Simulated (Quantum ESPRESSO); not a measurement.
NaCl, space group P-62m (No. 189):

```xyz
12
Lattice="6.7996 0.0000 0.0000 -3.3998 5.8887 0.0000 0.0000 0.0000 7.0948" Properties=species:S:1:pos:R:3 pbc="T T T"
Na    -2.2752     3.9407     3.5474
Na     4.5503     0.0000     3.5474
Na     1.1247     1.9480     3.5474
Na    -1.1443     1.9819     0.0000
Na     2.2886     0.0000     0.0000
Na     2.2555     3.9067     0.0000
Cl     3.3998     1.9629     1.7769
Cl     3.3998     1.9629     5.3179
Cl     0.0000     3.9258     1.7769
Cl     0.0000     3.9258     5.3179
Cl     0.0000     0.0000     5.3276
Cl     0.0000     0.0000     1.7673
```
Geometry: a computed entry of the Materials Project; it was not checked against measured cells. It is NaCl in P-62m; whether this form has been observed was not checked. Stability against distortions was not tested.

| site | Wyckoff letter | site symmetry |
|---|---|---|
| Na1 | g | m2m |
| Na2 | f | m2m |
| Cl1 | h | 3 |
| Cl2 | e | 3m |

Cores are frozen. Against all-electron runs on small test molecules, this scheme's |Vzz| missed by −3 to −9 % on Cl. Na had no test against all-electron runs.

Question: Where does symmetry force the field gradient to vanish or to be axial, and what does the PAW reconstruction of the field gradient on a scalar-relativistic PBE ground state (a modified build of Quantum ESPRESSO, JTH datasets) give?

Answer: 
```
site                                by symmetry  Vzz (a.u.)   η_Q
----  -----------------------------------------  ----------  ----
Na1                                   η is free      -0.040  0.16
Na2                                   η is free      -0.040  0.19
Cl1   axial, η = 0 (an axis of order 3 or more)      -0.022  0.00
Cl2   axial, η = 0 (an axis of order 3 or more)      -0.024  0.00
```
